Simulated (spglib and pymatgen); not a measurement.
```
CELL_PARAMETERS angstrom
      4.24593     0.00000     0.00000
      0.00000     4.24593     0.00000
      0.00000     0.00000    11.06580
ATOMIC_POSITIONS crystal
  Ho 0.00000 0.00000 0.69502
  Ho 0.00000 0.00000 0.30498
  Ga 0.50000 0.00000 0.50000
  Ga 0.00000 0.50000 0.50000
  Ga 0.50000 0.50000 0.69985
  Ga 0.50000 0.50000 0.30015
  Ga 0.50000 0.00000 0.88503
  Ga 0.50000 0.00000 0.11497
  Ga 0.00000 0.50000 0.88503
  Ga 0.00000 0.50000 0.11497
  Fe 0.00000 0.00000 0.00000
```

### Question
Give it as an XYZ file.

### Answer

```xyz
11
Lattice="4.2459 0.0000 0.0000 0.0000 4.2459 0.0000 0.0000 0.0000 11.0658" Properties=species:S:1:pos:R:3 pbc="T T T"
Ho     0.0000     0.0000     7.6910
Ho     0.0000     0.0000     3.3748
Ga     2.1230     0.0000     5.5329
Ga     0.0000     2.1230     5.5329
Ga     2.1230     2.1230     7.7444
Ga     2.1230     2.1230     3.3214
Ga     2.1230     0.0000     9.7936
Ga     2.1230     0.0000     1.2722
Ga     0.0000     2.1230     9.7936
Ga     0.0000     2.1230     1.2722
Fe     0.0000     0.0000     0.0000
```

Coordinates from mp-1102211 of the Materials Project (computed, not measured). By spglib and pymatgen, symprec 0.01 Å.
